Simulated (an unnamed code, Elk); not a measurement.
# How far do independent atoms describe Na3Sr?

The structure of Na3Sr used here is made up (a known structure type with other elements) and was relaxed beforehand with PBE. The aim is the Fourier transform of its all-electron density, F(hkl), set beside the sum over free spherical atoms that refinements use.

Method: DFT, PBE, all-electron APW+lo, Dirac cores, scalar-relativistic bands, static density, no spin, in Elk 11.2.3 (patched build).

This account leaves out most program logs.

The structure was built from a prototype and need not be the compound's stable phase.

## (1) Set-up

It takes space group I4/mmm (No. 139, tetragonal). The conventional cell has a = 6.174 Å, b = 6.174 Å, c = 8.818 Å, α = 90.00°, β = 90.00°, γ = 90.00°. Nearest to Sr lie 8 Na at 3.79 Å. Nearest to Na lie 8 Na at 3.79 Å. Na has 4 Na at 3.79 Å and 4 Sr at 3.79 Å nearest. Farther neighbours are not listed.

## (2) Ground state and structure factors

An all-electron density is needed, since X-rays see the cores too. Task 0 finds the density and task 195 Fourier-transforms it; tshift is off so that phases refer to the origin typed.

elk.in

```
tasks
  0
  195

xctype
  20

spinpol
  .false.

rgkmax
  7.0

gmaxvr
  14.0

lmaxo
  7

lmaxapw
  8

swidth
  0.002

tshift
  .false.

ramdisk
  .false.

hmaxvr
  5.5

maxscl
  120

epspot
  1e-06

sppath
  './'

avec
  -5.83396072591 5.83396072591 8.33202805964
  5.83396072591 -5.83396072591 8.33202805964
  5.83396072591 5.83396072591 -8.33202805964

atoms
  2
  'Sr.in'
  1
  -0.0000000000 -0.0000000000 0.0000000000   0.000000 0.000000 0.000000
  'Na.in'
  3
  0.5000000000 0.5000000000 0.0000000000   0.000000 0.000000 0.000000
  0.2500000000 0.7500000000 0.5000000000   0.000000 0.000000 0.000000
  0.7500000000 0.2500000000 0.5000000000   0.000000 0.000000 0.000000

ngridk
  5 5 5
```

Launch:

```sh
OMP_NUM_THREADS=4 elk
```

The job ended after 25 s (4 threads of AMD EPYC 7B13 (Zen 3), shared host; peak memory 0.23 GiB).

SFACRHO.OUT:

```text

h k l indices transformed by vhmat matrix:
   1.000000000       0.000000000       0.000000000    
   0.000000000       1.000000000       0.000000000    
   0.000000000       0.000000000       1.000000000    

      h      k      l  multipl.   |H|            Re(F)            Im(F)           |F|

      0      0      0      1   0.0000000       71.000000      0.25067159E-15   71.000000    
      0     -1      0      8  0.65738115       24.737808     -0.19677412E-14   24.737808    
      1      1     -1      2  0.75410035       24.267206     -0.45730347E-14   24.267206    
      1     -1      0      4  0.76155517       24.229824      0.74788510E-16   24.229824    
      0      2     -1      8   1.0717433       58.163939      0.53462275E-14   58.163939    
      1     -1     -1      4   1.0770016       58.098384      0.98796014E-14   58.098384    
     -1     -2      1      8   1.2527907       22.089158     -0.29516118E-14   22.089158    
     -1      0      2     16   1.2617775       22.048967     -0.98387059E-15   22.048967    
      0     -2      2      8   1.3147623       21.839225      0.20891592E-13   21.839225    
     -2     -2      2      2   1.5082007       52.641921     -0.55362406E-15   52.641921    
      0      0      2      4   1.5231103       52.449419     -0.18815593E-13   52.449419    
     -2     -1      3     16   1.6520948       20.350588     -0.29516118E-14   20.350588    
      2     -1      1      8   1.6589198       20.322348      0.98387059E-15   20.322348    
      3      1     -2      8   1.6895667       20.203101     -0.17214760E-13   20.203101    
     -1     -1     -1      8   1.6995683       20.161851     -0.13352475E-13   20.161851    
     -2      2     -1      8   1.7028891       20.148418     -0.11421445E-13   20.148418    
      1      3     -3      8   1.8532679       48.205156      0.20867166E-13   48.205156    
      3     -1      0     16   1.8623906       48.089446     -0.17800227E-14   48.089446
```

Elk indexes on the primitive cell of elk.in and gives |H| = 4π sin θ/λ in inverse bohr. Below, one row stands for each form hkl of the conventional cell (m members, Friedel mates merged), F is for one primitive cell and the density is static (no thermal factor). Free-atom factors are Waasmaier and Kirfel's, and R is Σm||F|−|F'||/Σm|F|.

```
hkl   m  sin θ/λ (Å⁻¹)  abs F, DFT  neutral atoms   diff.
101   8          0.099      24.738         24.730  +0.008
002   2          0.113      24.267         24.266  +0.001
110   4          0.115      24.230         24.231  -0.001
112   8          0.161      58.164         58.285  -0.121
200   4          0.162      58.098         58.219  -0.120
103   8          0.188      22.089         22.000  +0.089
211  16          0.190      22.049         21.961  +0.088
202   8          0.198      21.839         21.728  +0.112
004   2          0.227      52.642         52.737  -0.095
220   4          0.229      52.449         52.544  -0.095
213  16          0.248      20.351         20.294  +0.057
301   8          0.249      20.322         20.266  +0.056
114   8          0.254      20.203         20.142  +0.061
222   8          0.256      20.162         20.102  +0.060
```

## (3) The highest occupied states alone

An energy window below the Fermi level keeps the highest occupied states, to see at which angles they scatter; shallow core shells can lie inside it and anion s states outside. No new self-consistency is needed.

elk.in: that of step 2 with these lines changed.

```diff
@@ -1,3 +1,2 @@
 tasks
-  0
   195
@@ -40,2 +39,5 @@
 
+wsfac
+  -0.320090 0.347400
+
 sppath
```

Launch:

```sh
OMP_NUM_THREADS=4 elk
```

It took 10 s on 4 threads; peak memory 0.16 GiB; 11 s of CPU time.

States within 10 eV below the Fermi level hold 5.00 electrons; any levels below the window count with the cores. Their amplitudes can exceed the total, where window and core parts have opposite phase:

```
hkl  sin θ/λ (Å⁻¹)  abs F, window  abs F, all
101          0.099          0.075      24.738
002          0.113          0.021      24.267
110          0.115          0.029      24.230
112          0.161          0.144      58.164
200          0.162          0.145      58.098
103          0.188          0.030      22.089
211          0.190          0.032      22.049
202          0.198          0.060      21.839
004          0.227          0.024      52.642
220          0.229          0.019      52.449
```

## (4) Another functional

The difference from free atoms is small, so it is set against the change that PBEsol makes.

elk.in: that of step 3 with these lines changed.

```diff
@@ -1,2 +1,3 @@
 tasks
+  0
   195
@@ -4,3 +5,3 @@
 xctype
-  20
+  22
 
@@ -39,5 +40,2 @@
 
-wsfac
-  -0.320090 0.347400
-
 sppath
```

Launch:

```sh
OMP_NUM_THREADS=4 elk
```

Wall time 24 s (4 threads); peak memory 0.23 GiB; 46 s of CPU time.

Against the first run R = 0.03 %; the largest change is -0.020 at 604.

## (5) A coarser k-mesh

About half the k-points along each axis test the sampling.

elk.in: that of step 4 with these lines changed.

```diff
@@ -5,3 +5,3 @@
 xctype
-  22
+  20
 
@@ -60,2 +60,2 @@
 ngridk
-  5 5 5
+  2 2 2
```

Launch:

```sh
OMP_NUM_THREADS=4 elk
```

The job ended after 19 s (4 threads; peak memory 0.22 GiB).

Against the first run R = 0.02 %; the largest change is -0.036 at 110.

## (6) Basis size

A smaller basis shows how fast F responds to it; the change is likely larger than the basis error of the first run, but doesn't show convergence.

elk.in: that of step 5 with these lines changed.

```diff
@@ -11,3 +11,3 @@
 rgkmax
-  7.0
+  5.5
 
@@ -60,2 +60,2 @@
 ngridk
-  2 2 2
+  5 5 5
```

Launch:

```sh
OMP_NUM_THREADS=4 elk
```

The job ended after 19 s (4 threads; peak memory 0.2 GiB; 32 s of CPU time).

Against the first run R = 0.01 %; the largest change is +0.020 at 404.

## (7) Settings against the effect

```
          run  R against the first run (%)  R against neutral atoms, low angle (%)  wall time
PBE, rgkmax 7                         0.00                                    0.23       25 s
       PBEsol                         0.03                                    0.25       24 s
 k-mesh 2×2×2                         0.02                                    0.24       19 s
   rgkmax 5.5                         0.01                                    0.23       19 s
```

## (8) Summary of results

* R against neutral atoms, sin θ/λ < 0.3 Å⁻¹: 0.23 %
* R against neutral atoms, 0.3 to 0.67 Å⁻¹: 0.18 %

What this shows: Independent neutral atoms miss the calculated amplitudes by R = 0.23 % below 0.3 Å⁻¹ and 0.18 % from there to 0.67 Å⁻¹; by shells, 0.02 % below 0.15 Å⁻¹ (3 forms), 0.25 % 0.15 to 0.3 (17 forms), 0.11 % 0.3 to 0.45 (32 forms), 0.21 % above 0.45 (97 forms). Bonding, aspherical density and the tables' own atoms all enter these figures, and the runs don't part them. The largest change of an amplitude is -0.12 electrons, at 112. The window's part falls from 5.0 electrons at the origin to at most 0.06 between 0.45 and 0.67 Å⁻¹. Below 0.3 Å⁻¹ the changes that finished (PBEsol, k-mesh 2×2×2 and rgkmax 5.5) move F by R = 0.04 % at most, against the 0.23 % that separates it from free atoms. Part of the difference isn't bonding: the tables are fits to free atoms and ions calculated by other methods than this functional. Thermal motion, anomalous dispersion and extinction are left out.

[Logs are printed without paths, hosts, clocks, repeated set-up lines and the standing remarks that a program may print on its own settings, such as how far it seeks lower states.]

[Hosts, paths, dates, database ids (printed as entryN), source tags and the programs' standing remarks are cut or masked in the printed files.]
